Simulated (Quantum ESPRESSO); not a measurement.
## A self-consistent single point of SiC (P6_3mc, 4 atoms in the cell) with Quantum ESPRESSO

Level of theory: PBEsol, PseudoDojo standard norm-conserving (PBESOL) pseudopotentials (plane waves; Quantum ESPRESSO).

The input file:

```fortran
&CONTROL
    calculation = 'scf'
    prefix = 'SiC'
    outdir = './tmp/'
    pseudo_dir = './'
    tprnfor = .true.
    tstress = .true.
/
&SYSTEM
    ibrav = 0
    nat = 4
    ntyp = 2
    ecutwfc = 85
    occupations = 'smearing'
    smearing = 'fd'
    degauss = 0.0036749
/
&ELECTRONS
    conv_thr = 1.0d-8
/
ATOMIC_SPECIES
Si    28.0850  Si.upf
C     12.0110  C.upf
ATOMIC_POSITIONS {crystal}
Si    0.66666667    0.33333333    0.50000000
Si    0.33333333    0.66666667    0.00000000
C     0.66666667    0.33333333    0.87500000
C     0.33333333    0.66666667    0.37500000
K_POINTS {automatic}
9 9 5  0 0 0
CELL_PARAMETERS {bohr}
   2.90144760    -5.02545467     0.00000000
   2.90144760     5.02545467     0.00000000
   0.00000000     0.00000000     9.51448758
```

Output (repeated stretches shortened):

```
     Message from routine setup:
     using ibrav=0 with symmetry is DISCOURAGED, use correct ibrav instead
     G-vector sticks info
     --------------------
     sticks:   dense  smooth     PW     G-vecs:    dense   smooth      PW
     Sum         793     793    235                29299    29299    4657

     bravais-lattice index     =            0
     lattice parameter (alat)  =       5.8029  a.u.
     unit-cell volume          =     277.4633 (a.u.)^3
     number of atoms/cell      =            4
     number of atomic types    =            2
     number of electrons       =        16.00
     number of Kohn-Sham states=           12
     kinetic-energy cutoff     =      85.0000  Ry
     charge density cutoff     =     340.0000  Ry
     scf convergence threshold =      1.0E-08
     mixing beta               =       0.7000
     number of iterations used =            8  plain     mixing
     Exchange-correlation= PBESOL
                           (   1   4  10   8   0   0   0)

     crystal axes: (cart. coord. in units of alat)
               a(1) = (   0.500000  -0.866025   0.000000 )
               a(2) = (   0.500000   0.866025   0.000000 )
               a(3) = (   0.000000   0.000000   1.639610 )

     reciprocal axes: (cart. coord. in units 2 pi/alat)
               b(1) = (  1.000000 -0.577350  0.000000 )
               b(2) = (  1.000000  0.577350 -0.000000 )
               b(3) = ( -0.000000  0.000000  0.609901 )

     ./Si.upf
     Pseudo is Norm-conserving + core correction, Zval =  4.0
     Using radial grid of 1510 points,  6 beta functions with:

     ./C.upf
     Pseudo is Norm-conserving + core correction, Zval =  4.0
     Using radial grid of 1248 points,  4 beta functions with:

     atomic species   valence    mass     pseudopotential
     Si                4.00    28.08500     Si( 1.00)
     C                 4.00    12.01100     C ( 1.00)

     12 Sym. Ops. (no inversion) found ( 6 have fractional translation)

   Cartesian axes

     site n.     atom                  positions (alat units)
         1        Si     tau(   1) = (   0.5000000  -0.2886751   0.8198052  )
         2        Si     tau(   2) = (   0.5000000   0.2886751   0.0000000  )
         3        C      tau(   3) = (   0.5000000  -0.2886751   1.4346591  )
         4        C      tau(   4) = (   0.5000000   0.2886751   0.6148539  )

     number of k points=    36  Fermi-Dirac smearing, width (Ry)=  0.0037
                       cart. coord. in units 2pi/alat
        k(    1) = (   0.0000000   0.0000000   0.0000000), wk =   0.0049383
        k(    2) = (   0.0000000   0.0000000   0.1219802), wk =   0.0098765
        k(    3) = (   0.0000000   0.0000000   0.2439604), wk =   0.0098765
   [... 33 lines left out ...]

     Dense  grid:    29299 G-vectors     FFT dimensions: (  36,  36,  60)

     Initial potential from superposition of free atoms

     starting charge      15.9987, renormalised to      16.0000

     Self-consistent Calculation

     iteration #  1     ecut=    85.00 Ry     beta= 0.70
     Davidson diagonalization with overlap
     ethr =  1.00E-02,  avg # of iterations =  3.9

     total energy              =     -40.71910608 Ry
     estimated scf accuracy    <       0.84374156 Ry

     iteration #  2     ecut=    85.00 Ry     beta= 0.70
     Davidson diagonalization with overlap
     ethr =  5.27E-03,  avg # of iterations =  2.0

     total energy              =     -40.98126295 Ry
     estimated scf accuracy    <       0.28358400 Ry

     iteration #  3     ecut=    85.00 Ry     beta= 0.70
     Davidson diagonalization with overlap
     ethr =  1.77E-03,  avg # of iterations =  1.9

     total energy              =     -41.01937791 Ry
     estimated scf accuracy    <       0.00563683 Ry

   [... 4 blocks of this kind left out ...]

     iteration #  8     ecut=    85.00 Ry     beta= 0.70
     Davidson diagonalization with overlap
     ethr =  8.34E-10,  avg # of iterations =  6.1

     total energy              =     -41.02368336 Ry
     estimated scf accuracy    <       0.00000055 Ry

     iteration #  9     ecut=    85.00 Ry     beta= 0.70
     Davidson diagonalization with overlap
     ethr =  8.34E-10,  avg # of iterations =  2.1

     End of self-consistent calculation

          k = 0.0000 0.0000 0.0000 (  3693 PWs)   bands (ev):

    -5.9795  -2.3413   0.8486   8.3416   8.3416   9.5348   9.6779   9.6779
    14.4365  15.8861  16.2865  16.2865

          k = 0.0000 0.0000 0.1220 (  3700 PWs)   bands (ev):

    -5.7824  -3.0974   1.9238   8.4518   8.4518   8.5107   9.5299   9.5299
    14.6174  16.3541  16.3541  16.6028

   [... 34 blocks of this kind left out ...]

     the Fermi energy is    10.7585 ev

!    total energy              =     -41.02368344 Ry
     estimated scf accuracy    <          6.4E-09 Ry
     smearing contrib. (-TS)   =      -0.00000000 Ry
     internal energy E=F+TS    =     -41.02368344 Ry

     The total energy is F=E-TS. E is the sum of the following terms:
     one-electron contribution =      11.26646760 Ry
     hartree contribution      =       4.64211696 Ry
     xc contribution           =     -15.03902045 Ry
     ewald contribution        =     -41.89324755 Ry

     convergence has been achieved in   9 iterations

     Forces acting on atoms (cartesian axes, Ry/au):

     atom    1 type  1   force =    -0.00000000    0.00000000   -0.00318104
     atom    2 type  1   force =     0.00000000   -0.00000000   -0.00318104
     atom    3 type  2   force =     0.00000000    0.00000000    0.00318104
     atom    4 type  2   force =    -0.00000000    0.00000000    0.00318104

     Total force =     0.006362     Total SCF correction =     0.000001

          total   stress  (Ry/bohr**3)                   (kbar)     P=       14.19
   0.00007399  -0.00000000   0.00000000           10.88       -0.00        0.00
  -0.00000000   0.00007399   0.00000000           -0.00       10.88        0.00
   0.00000000   0.00000000   0.00014138            0.00        0.00       20.80

   JOB DONE.
```

The run converged in 9 iterations.

The starting cell has typed, rounded lattice constants, without a prior relaxation at this level. Its lattice was rescaled by up to half a per cent.
